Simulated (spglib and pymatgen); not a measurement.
## Ho(SiOs)₂ in I4/mmm

Space group I4/mmm (No. 139); a = b = 4.1668 Å, c = 9.5509 Å, α = β = γ = 90.00°

```tsv
atom	site	symmetry	x	y	z
Ho	2a	4/mmm	0.0000	0.0000	0.0000
Si	4e	4mm	0.0000	0.0000	0.3707
Os	4d	-4m2	0.0000	0.5000	0.2500
```

Problem. Describe the stacking of atomic layers parallel to (110) and the surface mesh of an ideal cut.

Solution. Surface mesh 5.611 Å × 5.611 Å, angle 116.7°, area 28.14 Å². The stacking repeats (up to a lateral shift) every 2.946 Å. Layers (atoms within 0.1 Å grouped), per mesh:

```
layer  height (Å)   atoms  gap to next (Å)
-----  ----------  ------  ---------------
1            0.00     Os2             1.47
2            1.47  Ho Si2             1.47
```

The structure is the DFT-relaxed one (GGA, GGA+U or r2SCAN) of Materials Project entry mp-5219. Analysis: spglib and pymatgen, 0.01 Å.
